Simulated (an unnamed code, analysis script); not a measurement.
# MnPd: how near to magnetism, part 2 of 2

Aim: the energy of MnPd as its total moment is fixed at a series of values, and its answer to a field.

unnamed code; PBE, PAW set soft_2.

So far. Step 7 (Total moment fixed at 1.111 μB): The energy is -252 meV from the state without spin, and the largest site carries 1.22 μB.

## Step 8: Total moment fixed at 2.778 μB

Level of this step: unnamed-code DFT, collinear, total moment fixed by two Fermi levels; PBE, PAW default (unnamed code).

The input, input.yaml:

```yaml
crystal:
  lattice:
    - [2.877, 0.0, 0.0]
    - [0.0, 2.877, 0.0]
    - [0.0, 0.0, 3.585]
  atoms:
    - { symbol: Mn, position: [0.0, 0.0, 0.0], spin: 2.778 }
    - { symbol: Pd, position: [0.5, 0.5, 0.5] }
magnetization:
  spin_polarized: true
  initial_magnetization: 2.778
  spin_locking: { lock_magnetization: hard }
kpoints:
  mp_grid: { grid: [13, 13, 11] }
hamiltonian:
  xc: pbe
scf:
  occupations: { method: fermi_dirac, width: 0.05 }
  max_iter: 120
  convergence: { dr2_threshold: 1.0e-08 }
basis:
  ecutwfc: 420.0
```

The run is started by

```
> dft run input.yaml --threads 1 --pin off --max-ram 2560MiB --backend cpu --events-out ev --progress --plain --runs-dir out
```

Numbers of over 12 decimals in the logs are rounded to 6 here.

What it wrote:

```text
[...]
Crystal: 2 atoms, lattice volume = 29.674 Å³
Basis set: ecut = 420 eV, 575 PW (Γ)
Bands: 22, of which v1, the nominal top of the filled ones, is band 17 counted from 1 (16 counted from 0)
Symmetry: 16 space group operations
[...]
k-points: 168 of 1859
[...]
Starting moments: Σ|m| = 2.778 μB on 1 of 2 sites
[...]
Magnetization: 2.7780 μB (17.8890 up, 15.1110 down)
Absolute magnetization: 3.0057 μB (∫|ρ↑−ρ↓|, with the PAW one-centre terms)
[...]
Per-site moments (μB) at R_I (Å): [(2.735295, 1.118447), (0.058764, 1.118447)]
Free energy (F): -10871.449608 eV
[...]
Internal energy: -10871.414276 eV  (E = F + TS)
E sigma→0 (E₀):  -10871.431942 eV
Entropy (-TS):   -0.035332 eV (-17.666 meV/atom)
Fermi energy:    17.153047 (↑ 16.773282, ↓ 17.532812) eV
[...]
[key lines of the parts left out:]
SCF converged after 13 iterations
```

Wall time 15 s (1 thread of Intel Xeon at 2.70GHz, shared host); peak memory 0.46 GiB.

The energy is -753 meV from the state without spin, and the largest site carries 2.74 μB.

## Step 9: Total moment fixed at 5 μB

input.yaml, the sections that differ from step 8:

```yaml
crystal:
  lattice:
    - [2.877, 0.0, 0.0]
    - [0.0, 2.877, 0.0]
    - [0.0, 0.0, 3.585]
  atoms:
    - { symbol: Mn, position: [0.0, 0.0, 0.0], spin: 5.0 }
    - { symbol: Pd, position: [0.5, 0.5, 0.5] }
magnetization:
  spin_polarized: true
  initial_magnetization: 5.0
  spin_locking: { lock_magnetization: hard }
# kpoints, hamiltonian, scf, basis: as in step 8
```

What it wrote:

```text
[...]
Crystal: 2 atoms, lattice volume = 29.674 Å³
Basis set: ecut = 420 eV, 575 PW (Γ)
Bands: 23, of which v1, the nominal top of the filled ones, is band 17 counted from 1 (16 counted from 0)
Symmetry: 16 space group operations
[...]
k-points: 168 of 1859
[...]
Starting moments: Σ|m| = 5 μB on 1 of 2 sites
[...]
Magnetization: 5.0000 μB (19.0000 up, 14.0000 down)
Absolute magnetization: 5.0021 μB (∫|ρ↑−ρ↓|, with the PAW one-centre terms)
[...]
Per-site moments (μB) at R_I (Å): [(4.162590, 1.118447), (0.540418, 1.118447)]
Free energy (F): -10871.748987 eV
[...]
Internal energy: -10871.740649 eV  (E = F + TS)
E sigma→0 (E₀):  -10871.744818 eV
Entropy (-TS):   -0.008338 eV (-4.169 meV/atom)
Fermi energy:    17.769590 (↑ 18.516073, ↓ 17.023107) eV
[...]
[key lines of the parts left out:]
SCF converged after 12 iterations
```

Wall time 16 s (1 thread); peak memory 0.47 GiB.

The energy is -1052 meV from the state without spin, and the largest site carries 4.16 μB.

5 more runs differ from these in the same keys alone and are tabled below.

## Step 10: No field, tight threshold

A field gives a second route to the same curve. A thousand tesla shift each spin by 58 meV, and the threshold is tightened so that small induced moments are resolved.

The input, input.yaml:

```yaml
crystal:
  lattice:
    - [2.877, 0.0, 0.0]
    - [0.0, 2.877, 0.0]
    - [0.0, 0.0, 3.585]
  atoms:
    - { symbol: Mn, position: [0.0, 0.0, 0.0], spin: 3.89 }
    - { symbol: Pd, position: [0.5, 0.5, 0.5] }
magnetization:
  spin_polarized: true
kpoints:
  mp_grid: { grid: [13, 13, 11] }
hamiltonian:
  xc: pbe
scf:
  occupations: { method: fermi_dirac, width: 0.05 }
  max_iter: 120
  convergence: { dr2_threshold: 1.0e-10 }
basis:
  ecutwfc: 420.0
```

What it wrote:

```text
[...]
Crystal: 2 atoms, lattice volume = 29.674 Å³
Basis set: ecut = 420 eV, 575 PW (Γ)
Bands: 23, of which v1, the nominal top of the filled ones, is band 17 counted from 1 (16 counted from 0)
Symmetry: 16 space group operations
[...]
k-points: 168 of 1859
[...]
Starting moments: Σ|m| = 3.89 μB on 1 of 2 sites
[...]
SCF converged after 14 iterations
Magnetization: 4.3438 μB (18.6719 up, 14.3281 down)
Absolute magnetization: 4.4469 μB (∫|ρ↑−ρ↓|, with the PAW one-centre terms)
[...]
Per-site moments (μB) at R_I (Å): [(3.888622, 1.118447), (0.353964, 1.118447)]
Free energy (F): -10871.997565 eV
[...]
Internal energy: -10871.990574 eV  (E = F + TS)
E sigma→0 (E₀):  -10871.994070 eV
Entropy (-TS):   -0.006990 eV (-3.495 meV/atom)
Fermi energy:    17.462540 eV
[...]
```

Elapsed: 20 s, on 1 thread; peak memory 0.47 GiB.

The net moment is 4.34 μB a cell.

## Step 11: Field of 1500 T

input.yaml: that of step 10 with these lines changed.

```diff
@@ -10,2 +10,3 @@
   spin_polarized: true
+  magnetic_field: 1500.0
 kpoints:
```

What it wrote:

```text
[...]
Crystal: 2 atoms, lattice volume = 29.674 Å³
Basis set: ecut = 420 eV, 575 PW (Γ)
Bands: 23, of which v1, the nominal top of the filled ones, is band 17 counted from 1 (16 counted from 0)
Symmetry: 16 space group operations
[...]
k-points: 168 of 1859
[...]
Starting moments: Σ|m| = 3.89 μB on 1 of 2 sites
[...]
SCF converged after 16 iterations
Magnetization: 4.4226 μB (18.7113 up, 14.2887 down)
Absolute magnetization: 4.5057 μB (∫|ρ↑−ρ↓|, with the PAW one-centre terms)
[...]
Per-site moments (μB) at R_I (Å): [(3.927140, 1.118447), (0.373954, 1.118447)]
Free energy (F): -10872.378113 eV
[...]
Internal energy: -10872.370877 eV  (E = F + TS)
E sigma→0 (E₀):  -10872.374495 eV
Entropy (-TS):   -0.007236 eV (-3.618 meV/atom)
Fermi energy:    17.488985 eV
[...]
```

It took 16 s on 1 thread; peak memory 0.45 GiB.

The net moment is 4.42 μB a cell.

The other 2 runs of this kind were made alike; their results stand in the table below.

## Step 12: The curves

The energy less the state without spin by total moment:

```
total moment (μB/cell)  energy less the state without spin (meV/cell)
                  0.00                                              0
                  0.56                                           -118
                  1.11                                           -252
                  1.67                                           -404
                  2.22                                           -564
                  2.78                                           -753
                  3.33                                           -984
                  3.89                                          -1206
                  4.44                                          -1295
                  5.00                                          -1052
```

The field that holds a moment is half the difference of the two Fermi levels over μB.

The field that holds the moment by total moment:

```csv
total moment (μB/cell),field that holds the moment (T)
0.56,-3649
1.11,-4531
1.67,-4808
2.22,-5328
2.78,-6561
3.33,-7438
3.89,-6027
4.44,1883
5.00,12896
```

Site moments:

| total (μB) | Mn no. 1 (μB) | Pd no. 2 (μB) |
| --- | --- | --- |
| 0.556 | 0.6753 | -0.0961 |
| 1.111 | 1.217 | -0.076 |
| 1.667 | 1.721 | -0.0227 |
| 2.222 | 2.221 | 0.0274 |
| 2.778 | 2.735 | 0.0588 |
| 3.333 | 3.219 | 0.1108 |
| 3.889 | 3.617 | 0.2387 |
| 4.444 | 3.937 | 0.3796 |
| 5 | 4.163 | 0.5404 |

Table of total moment by field:

```csv
field (T),total moment (μB/cell)
0,4.34
300,4.36
600,4.37
1500,4.42
```

The curve is far from quadratic already at the first moment, so no Stoner or Landau analysis is made.

## Step 13: Results

| Quantity | Value |
| --- | --- |
| state of the free run | ferromagnetic |
| net moment of the free run | 4.34 μB |
| energy of the free run from the state without spin | -1301 meV a cell |
| lowest of the fixed moments tried | M = 4.444 μB, -1295 meV |
| dM/dB between 0 and 300 T | 0.0521 μB a cell per 1000 T |

At this level the system is magnetic: the free run keeps 3.89 μB on the largest site. No other order was typed. The free run, at 4.34 μB, lies 1301 meV under the state without spin and so below every fixed moment tried: the minimum falls between two of them. Among the fixed moments, E(M) falls 1295 meV below the state without spin and is lowest near 4.444 μB on this grid. The field acts on spins alone. The 13 fixed-moment and field runs took 4.5 min of wall time, added up. Energies are free energies at a smearing of 0.05 eV, and with partly filled levels differences shift, at times strongly, as the smearing goes to zero.

[Logs and program files are shortened in this print: banners, set-up blocks, solver, clock and traceback lines can be left out without a mark of their own.]

[Logs are printed without paths, hosts, clocks, repeated set-up lines and the standing remarks that a program may print on its own settings, such as how far it seeks lower states.]

[Hosts, paths, dates, database ids (printed as entryN), source tags and the programs' standing remarks are cut or masked in the printed files.]
